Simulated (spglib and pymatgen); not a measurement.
Film: Mg, Im-3m (No. 229), a = b = c = 3.5455 Å, α = β = γ = 90.00°.

Substrate: TiO2, P4₂/mnm (No. 136), a = b = 4.5998 Å, c = 2.9592 Å, α = β = γ = 90.00°; face (001).

How well do low-index faces of Mg match TiO2 (001)? Give a small common cell within about 3 % in length and 1 % in angle.

Several could match; the one computed here: lattice matching after Zur and McGill, cells up to 250 Å², about 3 % in length and 1 % in angle, strain as put on the film; geometry alone, chemistry at the interface ignored.

| film face | film meshes | substrate meshes | area (Å²) | side 1 (Å) | side 2 (Å) | angle (°) | strain 1 (%) | strain 2 (%) |
|---|---|---|---|---|---|---|---|---|
| (001) | 8 | 5 | 105.8 | 10.29 | 10.29 | 90.0 | +2.6 | +2.6 |
| (110) | none | – | – | – | – | – | – | – |
| (111) | none | – | – | – | – | – | – | – |
| (211) | 11 | 8 | 169.3 | 10.29 | 16.58 | 82.9 | -1.9 | +2.1 |

TiO2: The structure is the DFT-relaxed one (GGA, GGA+U or r2SCAN) of Materials Project entry mp-2657.

The structure is the DFT-relaxed one (GGA, GGA+U or r2SCAN) of Materials Project entry mp-110. (spglib and pymatgen; tolerance 0.01 Å.)
